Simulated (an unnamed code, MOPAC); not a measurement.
Bond stretch in Be2, singlet.

NEVPT4(SD) = unnamed code with FIC NEVPT4(SD) on CASSCF(4,8)/cc-pVTZ, frozen core; UKS-B3LYP = unrestricted B3LYP/cc-pVTZ (unnamed code); AM1, restricted, heats of formation (MOPAC).

Energies are in eV, each relative to the lowest point of its own curve near equilibrium.

```csv
R / Å,NEVPT4(SD),UKS-B3LYP,AM1
1.90,0.602,0.445,0.301
2.03,0.277,0.179,0.000
2.11,0.158,[?],2.744
2.26,0.041,0.010,2.626
2.38,0.007,0.000,2.548
2.44,0.001,0.004,2.517
2.52,0.000,0.014,[?]
2.62,0.005,0.029,[?]
2.65,0.007,0.034,[?]
2.77,0.016,0.054,2.437
2.90,0.026,0.078,2.438
3.09,[?],0.112,2.460
3.43,0.040,0.156,2.531
3.72,0.041,0.179,2.597
4.15,[?],0.196,2.678
4.48,0.044,0.202,2.720
5.06,0.048,0.205,2.760
5.46,0.050,0.206,2.771
6.24,0.052,0.204,2.775
6.77,0.053,0.204,2.774
7.47,0.053,0.203,2.772
```

Problem. Fill in the missing entries.

Solution. 
- 2.11, UKS-B3LYP: 0.088
- 2.52, AM1: 2.484
- 2.62, AM1: 2.456
- 2.65, AM1: 2.450
- 3.09, NEVPT4(SD): 0.035
- 4.15, NEVPT4(SD): 0.043

The unrestricted determinant behind UKS-B3LYP is spin-contaminated at 1.90 to 2.62 Å (<S²> up to 0.7, against 0.00 for a pure singlet).
